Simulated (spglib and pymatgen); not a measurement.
## TmB2Ru3 in P6/mmm

Space group P6/mmm (No. 191); a = b = 5.451 Å, c = 3.015 Å, α = β = 90.00°, γ = 120.00°

| atom | site | symmetry | x | y | z |
|---|---|---|---|---|---|
| Tm | 1a | 6/mmm | 0.0000 | 0.0000 | 0.0000 |
| B | 2c | -6m2 | 0.3333 | 0.6667 | 0.0000 |
| Ru | 3g | mmm | 0.5000 | 0.5000 | 0.5000 |

Task: How many optical modes are there at Γ, of which symmetry, and which show in IR and Raman spectra?

Result: Point group 6/mmm, 6 atoms in the primitive cell, 18 modes. Γ = B1g + E2g + 3A2u + B1u + B2u + 4E1u + E2u. Acoustic: A2u + E1u. IR active: 2A2u + 3E1u. Raman active: E2g. Silent: B1g + B1u + B2u + E2u. (Labels as in phonopy's character tables, standard setting.)

Structure: Materials Project mp-5620, relaxed with DFT. Analysis: spglib and pymatgen, 0.01 Å.
